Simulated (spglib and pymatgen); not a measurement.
Space group P-3m1 (No. 164); a = b = 6.0738 Å, c = 7.8721 Å, α = β = 90.00°, γ = 120.00°

```json
[
 {"atom": "Rb", "site": "2d", "symmetry": "3m.", "x": "0.6667", "y": "0.3333", "z": "0.3113"},
 {"atom": "Rb", "site": "1a", "symmetry": "-3m.", "x": "0.0000", "y": "0.0000", "z": "0.0000"},
 {"atom": "Ho", "site": "1b", "symmetry": "-3m.", "x": "0.0000", "y": "0.0000", "z": "0.5000"},
 {"atom": "V", "site": "2d", "symmetry": "3m.", "x": "0.3333", "y": "0.6667", "z": "0.2518"},
 {"atom": "O", "site": "2d", "symmetry": "3m.", "x": "0.3333", "y": "0.6667", "z": "0.0385"},
 {"atom": "O", "site": "6i", "symmetry": ".m.", "x": "0.1750", "y": "0.3500", "z": "0.3299"}
]
```

Generate every atomic position in the conventional cell.

14 atoms, in fractional coordinates:

| atom | x | y | z |
|---|---|---|---|
| Rb | 0.3333 | 0.6667 | 0.6887 |
| Rb | 0.6667 | 0.3333 | 0.3113 |
| Rb | 0.0000 | 0.0000 | 0.0000 |
| Ho | 0.0000 | 0.0000 | 0.5000 |
| V | 0.3333 | 0.6667 | 0.2518 |
| V | 0.6667 | 0.3333 | 0.7482 |
| O | 0.3333 | 0.6667 | 0.0385 |
| O | 0.6667 | 0.3333 | 0.9615 |
| O | 0.1750 | 0.3500 | 0.3299 |
| O | 0.1750 | 0.8250 | 0.3299 |
| O | 0.3500 | 0.1750 | 0.6701 |
| O | 0.6500 | 0.8250 | 0.3299 |
| O | 0.8250 | 0.1750 | 0.6701 |
| O | 0.8250 | 0.6500 | 0.6701 |

The structure is the DFT-relaxed one (GGA, GGA+U or r2SCAN) of Materials Project entry mp-1209368. By spglib and pymatgen, symprec 0.01 Å.
